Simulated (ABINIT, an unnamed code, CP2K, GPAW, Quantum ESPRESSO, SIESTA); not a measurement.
**FeN₂ (P1, 6 atoms in the cell) computed with different codes at matched settings**

Self-consistent single point.

```
CELL_PARAMETERS angstrom
      3.87171     0.00000     0.00000
      0.00000     4.62945     0.00000
      0.00000     0.00000     2.57668
ATOMIC_POSITIONS crystal
  Fe 0.01576 0.00887 0.52611
  Fe 0.50031 0.49290 0.01579
  N  0.85799 0.40639 0.50679
  N  0.15640 0.59066 0.47330
  N  0.34115 0.09805 0.00404
  N  0.62839 0.90312 0.97397
```

All programs got the same cell, k-point mesh and kind of occupations (in the unnamed code's words: kpoints.mp_grid.grid = 5 4 7; scf.occupations.method = fermi_dirac; scf.occupations.width = 0.1 eV); potentials, basis and cutoffs are each program's usual ones.

| code | model | pressure (GPa) | largest force (eV/Å) | k-points | cutoff |
|---|---|---|---|---|---|
| GPAW | LDA (Perdew-Wang 92), GPAW PAW datasets LDA (gpaw-data 1.0.1) | – | 3.651 | 71 | 950 eV |
| ABINIT | LDA (PW92), PAW (JTH v2.0 LDA PAW) | -22.51 | 3.525 | 71 | 30 Ha |
| Quantum ESPRESSO | LDA (PZ), PSlibrary ultrasoft (LDA) pseudopotentials | -20.08 | 3.459 | 71 | 55 Ry |
| unnamed code | LDA (PW92), PAW files made with PBE | -23.11 | 3.531 | 71 | 420 eV |
| SIESTA | LDA PW92, numerical atomic orbitals DZP, PseudoDojo LDA standard norm-conserving potentials (rewritten from UPF to PSML) | -20.15 | 3.260 | 73 | grid 400 Ry |
| CP2K | LDA (Pade form), GPW, DZVP-MOLOPT-SR-GTH basis, GTH-PADE potentials (GTH_POTENTIALS) | -20.91 | 3.395 | 71 | grid 600 Ry |

Size of the force on each atom (eV/Å): Sizes of forces hide their directions.

```tsv
code	Fe1	Fe2	N3	N4	N5	N6
GPAW	2.994	1.219	2.488	3.259	3.651	1.222
ABINIT	2.932	1.207	2.393	3.133	3.525	1.144
Quantum ESPRESSO	3.039	1.232	2.268	3.073	3.459	1.004
unnamed code	2.892	1.191	2.418	3.141	3.531	1.175
SIESTA	2.975	1.211	2.119	2.967	3.260	0.817
CP2K	2.932	1.194	2.256	3.032	3.395	0.998
```

A dash marks a value that a program does not give, or that is left out as unsure.

The spread over the programs that give each value: pressure within 3.03 GPa; largest force within 0.391 eV/Å.

The starting cell comes from a database of computed structures (which also holds hypothetical and non-ambient phases and stackings), without a prior relaxation at this level. Its atoms were displaced at random from the sites of space group no. 58. On the unnamed code's run: Spin polarisation is off, so a magnetic state, if there is one, cannot be reached. In the base run, with a pressure of about -22 GPa the cell is away from its equilibrium volume at this level. In the base run, forces exceed 1 eV/Å. Without a gap this mesh is coarse (it stands for a supercell whose shortest vector is 18 Å).

### Question
Why do the programs differ, and what cannot be compared?

### Answer
Differences of this kind can come from the potentials, where these differ, and from what each basis and cutoff leave unconverged. The valence holds different numbers of electrons (GPAW 36, ABINIT 52, Quantum ESPRESSO 36, the unnamed code 52, SIESTA 52, CP2K 52). The zero of total energies and Fermi levels follows the potentials and each program's conventions, so they are not compared here. SIESTA and CP2K use small atom-centred bases, whose incompleteness enters pressures, forces and empty levels differently from a plane-wave cutoff. The unnamed code's pressure is given at a fixed set of plane waves, as the other plane-wave codes print theirs; with its correction for the finite basis it is -22.37 GPa (the shift of 0.74 GPa shows how far the cutoff is from converged). The pressure of GPAW is left out: its cutoff lies under the one at which its stress was checked. The same LDA comes in different parametrisations, which differ slightly. The programs reduce the same mesh by symmetry to different extents, which changes the work and not the result. In the pressure, Quantum ESPRESSO (by 2.43), SIESTA (by 2.36) and CP2K (by 1.60) lie more than 1 GPa from the median of the plane-wave programs. In the force vectors, GPAW (by 0.128), Quantum ESPRESSO (by 0.189), SIESTA (by 0.437) and CP2K (by 0.192) lie more than 0.08 eV/Å from the median of the plane-wave programs.

The shared mesh is coarse (it stands for a supercell whose shortest vector is 18 Å), so the values are not converged in it.

Left out of this page: FLEUR (not drawn, or without a comparable value).

Keys are those of the unnamed code.
